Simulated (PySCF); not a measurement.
Gas-phase reaction: H3SiNH2 + N ⇌ NH2 + H2SiNH

Computed with PySCF and rigid-rotor harmonic-oscillator thermochemistry at 1 bar. † marks an energy on the PBE0/def2-TZVP geometry and frequencies; other levels use their own. MP2 and CCSD(T) freeze the core. 6-31G* has spherical d functions here. Open shells (unrestricted): N (multiplicity 4), NH2 (multiplicity 2); the rest are closed-shell singlets. B3LYP is the form with VWN-RPA correlation. H3SiNH2, H2SiNH: computed as isolated molecules; such fragments, hydroxides, amides, oligomers or adducts are transient or little studied in the gas. MP2 isn't extrapolated to the basis-set limit. CCSD(T) isn't extrapolated to the basis-set limit. Warning, large T1 diagnostic: H2SiNH (CCSD(T)/def2-SVP†).

B3LYP/6-31G* gives ΔH°(298 K) = -71 kJ.

**Question.** What do MP2/def2-SVP†, PBE0/def2-TZVP, CCSD(T)/def2-SVP† give?

**Answer.** MP2/def2-SVP†: -26 kJ; PBE0/def2-TZVP: -77 kJ; CCSD(T)/def2-SVP†: -22 kJ. For scale, ΔH°(298 K) is -71 kJ at this level, -71 kJ at ωB97M-V/def2-TZVP†, and runs from -423 to 157 kJ over the 20 levels computed († marks an energy on the PBE0/def2-TZVP geometry).
